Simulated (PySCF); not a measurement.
Precursor series W F-CH3. All species are isolated molecules in the gas phase. One relaxed conformer stands for each flexible species; it need not be the lowest.

The HOMO from two functionals at the same geometries (r2SCAN-D4/def2-SVP), both in PySCF: PBE-D3(BJ)/def2-TZVP and B3LYP-D3(BJ)/def2-TZVP. B3LYP has the VWN-RPA correlation part, as in Gaussian. 

```tsv
species	PBE-D3(BJ)/def2-TZVP (eV)	B3LYP-D3(BJ)/def2-TZVP (eV)
1 of 6 F replaced by CH3	-8.26	-9.61
2 of 6 F replaced by CH3	-7.24	-8.49
5 of 6 F replaced by CH3	-6.22	-7.24
6 of 6 F replaced by CH3 ([W(CH3)6])	-5.82	-6.80
```

Over these rows, drawn at random from the members with no instability flagged (it was tested for open shells, ions and some series alone), PBE minus B3LYP-D3(BJ): mean +1.15 eV, from +0.98 eV to +1.35 eV.
